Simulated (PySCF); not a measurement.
Gas-phase reaction: 2 B₂H₆ + B₃N₃Cl₃H₃ = BCl₃.NH₃ + 4 BH₂ + 2 HBNH

Computed with PySCF and rigid-rotor harmonic-oscillator thermochemistry at 1 bar. S°(298 K) at PBE0/def2-TZVP differs from the NASA 1993 table for BH₂ (+14 J/mol/K); whether the harmonic model or the table's entry is off was not settled. † marks an energy on the PBE0/def2-TZVP geometry and frequencies. MP2 and CCSD(T) freeze the core. Open shells (unrestricted): BH₂ (multiplicity 2); the rest are closed-shell singlets. B3LYP is the form with VWN-RPA correlation. Adducts (BCl₃.NH₃) have no counterpoise correction, and HF, PBE, BLYP, B3LYP and PBE0 lack dispersion. BCl₃.NH₃, HBNH: computed as isolated molecules; such fragments, hydroxides, amides, oligomers or adducts are transient or little studied in the gas. MP2 isn't extrapolated to the basis-set limit; its ΔH°(298 K) is 1751.4 kJ in def2-SVP and 1755.6 kJ in def2-TZVPP. CCSD(T) isn't extrapolated to the basis-set limit. The harmonic model lacks anharmonicity and excited electronic states, which grow with temperature; levels with a mode under 35 cm⁻¹ are left out. Internal rotation in BCl₃.NH₃ is treated as a harmonic vibration of one conformer, which makes the entropy rough. Soft modes under 120 cm⁻¹ make the harmonic entropy rough for B₃N₃Cl₃H₃.

ΔH° and ΔS° at 298 K: B3LYP/def2-TZVP† 1699 kJ, 680 J/K; BLYP/def2-TZVP† 1648 kJ, 680 J/K; CCSD(T)/def2-SVP† 1740 kJ, 680 J/K; HF/def2-TZVP† 1429 kJ, 680 J/K; MP2/def2-SVP† 1751 kJ, 680 J/K.

Q: With the heat capacities included, give log10 K (1 bar) at 500, 800, 1400, 2000, 2500 K from B3LYP/def2-TZVP†, BLYP/def2-TZVP†, CCSD(T)/def2-SVP†, HF/def2-TZVP†, MP2/def2-SVP†.

A: 
| T (K) | B3LYP/def2-TZVP† | BLYP/def2-TZVP† | CCSD(T)/def2-SVP† | HF/def2-TZVP† | MP2/def2-SVP† |
|---|---|---|---|---|---|
| 500 | -141.5 | -136.2 | -145.8 | -113.3 | -147.1 |
| 800 | -74.5 | -71.2 | -77.2 | -56.9 | -78.0 |
| 1400 | -26.9 | -25.0 | -28.5 | -16.9 | -28.9 |
| 2000 | -8.2 | -6.9 | -9.3 | -1.2 | -9.6 |
| 2500 | 0.3 | 1.4 | -0.5 | 6.0 | -0.8 |
